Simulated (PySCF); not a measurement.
Gas-phase reaction: BF3 + 2 HF → BH2F + 2 F2

Computed with PySCF and rigid-rotor harmonic-oscillator thermochemistry at 1 bar. † marks an energy on the PBE0/def2-TZVP geometry and frequencies. CCSD(T) freezes the core. All species are closed-shell singlets. B3LYP is the form with VWN-RPA correlation. BH2F: computed as isolated molecules; such fragments, hydroxides, amides, oligomers or adducts are transient or little studied in the gas. CCSD(T) isn't extrapolated to the basis-set limit; its ΔH°(298 K) is 1335.5 kJ in def2-SVP and 1363.1 kJ in def2-TZVPP. The harmonic model lacks anharmonicity and excited electronic states, which grow with temperature; levels with a mode under 35 cm⁻¹ are left out.

ΔH° and ΔS° at 298 K: B3LYP/def2-TZVP† 1323 kJ, 24 J/K; CCSD(T)/def2-TZVPP† 1363 kJ, 24 J/K; HF/def2-TZVP† 1443 kJ, 24 J/K.

Problem. With the heat capacities included, give log10 K (1 bar) at 800, 1000, 1200, 1600, 2500 K from B3LYP/def2-TZVP†, CCSD(T)/def2-TZVPP†, HF/def2-TZVP†.

Solution. 
```tsv
T (K)	B3LYP/def2-TZVP†	CCSD(T)/def2-TZVPP†	HF/def2-TZVP†
800	-85.3	-87.9	-93.1
1000	-68.0	-70.1	-74.3
1200	-56.5	-58.3	-61.8
1600	-42.2	-43.5	-46.1
2500	-26.6	-27.4	-29.1
```
